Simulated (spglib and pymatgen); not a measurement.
Film: LuNiSn, Pnma (No. 62), a = 6.9128 Å, b = 4.3847 Å, c = 7.5839 Å, α = β = γ = 90.00°.

Substrate: Si, Fd-3m, origin choice 1 (No. 227), a = b = c = 5.4437 Å, α = β = γ = 90.00°; face (001).

Problem. Find a small coincidence cell for low-index faces of LuNiSn on Si (001), and its misfit.

Solution. This is not unique; one that fits is lattice matching after Zur and McGill, cells up to 250 Å², about 3 % in length and 1 % in angle, strain as put on the film; geometry alone, chemistry at the interface ignored.

```tsv
film face	film meshes	substrate meshes	area (Å²)	side 1 (Å)	side 2 (Å)	angle (°)	strain 1 (%)	strain 2 (%)
(100)	6	14	207.4	7.70	26.94	90.0	+1.5	+2.4
(010)	4	14	207.4	7.70	26.94	90.0	+1.5	-2.6
(001)	8	16	237.1	10.89	22.44	76.0	-2.5	+0.5
(110)	none	–	–	–	–	–	–	–
```

Si: Coordinates from mp-149 of the Materials Project (computed, not measured).

The structure is the DFT-relaxed one (GGA, GGA+U or r2SCAN) of Materials Project entry mp-977588. (spglib and pymatgen; tolerance 0.01 Å.)
